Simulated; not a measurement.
Space group Fm-3m (No. 225); a = b = c = 5.2121 Å, α = β = γ = 90.00°

```csv
atom,site,symmetry,x,y,z
Ge,4a,m-3m,0.0000,0.0000,0.0000
Pt,4b,m-3m,0.5000,0.5000,0.5000
```

Task: Expand the sites to the full conventional cell.

Result: 8 atoms, in fractional coordinates:

| atom | x | y | z |
|---|---|---|---|
| Ge | 0.0000 | 0.0000 | 0.0000 |
| Ge | 0.0000 | 0.5000 | 0.5000 |
| Ge | 0.5000 | 0.0000 | 0.5000 |
| Ge | 0.5000 | 0.5000 | 0.0000 |
| Pt | 0.0000 | 0.0000 | 0.5000 |
| Pt | 0.0000 | 0.5000 | 0.0000 |
| Pt | 0.5000 | 0.0000 | 0.0000 |
| Pt | 0.5000 | 0.5000 | 0.5000 |

The structure was relaxed: PBE, not spin-polarised, no dispersion term. This is a model phase: the elements were set into a structure type, and it need not exist. Analysis: spglib and pymatgen, 0.01 Å.
